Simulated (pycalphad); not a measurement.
Source of the numbers: pycalphad with the COST 507 light-alloy database (1999); pressure 1 atm. The database dates from 1999; later assessments differ in places, in temperatures and in the compounds included. Phase fractions are per mole of atoms.

Question: Give the equilibrium state of Al-71.49Sn (wt.%) at 277 °C.

Answer: 
```
T = 550.00 K, P = 101325 Pa, N = 1 mol of atoms
G = -22661 J/mol, H = 9699 J/mol, S = 58.84 J/(mol K)  (SER reference)
chemical potentials (J/mol): Al -17722, Sn -31327
phase             fraction      x(Al)      x(Sn)
FCC_A1              0.6240     0.9999   9.61e-05
LIQUID              0.3760     0.0348     0.9652
```

Question: Give the equilibrium state of Al-71.49Sn (wt.%) at 77 °C.

Answer: 
```
T = 350.00 K, P = 101325 Pa, N = 1 mol of atoms
G = -12922 J/mol, H = 1339 J/mol, S = 40.75 J/(mol K)  (SER reference)
chemical potentials (J/mol): Al -10010, Sn -18031
phase             fraction      x(Al)      x(Sn)
FCC_A1              0.6367     1.0000   1.98e-07
BCT_A5              0.3633   0.000769     0.9992
```

FCC_A1 is fcc; BCT_A5 is bct (Sn).
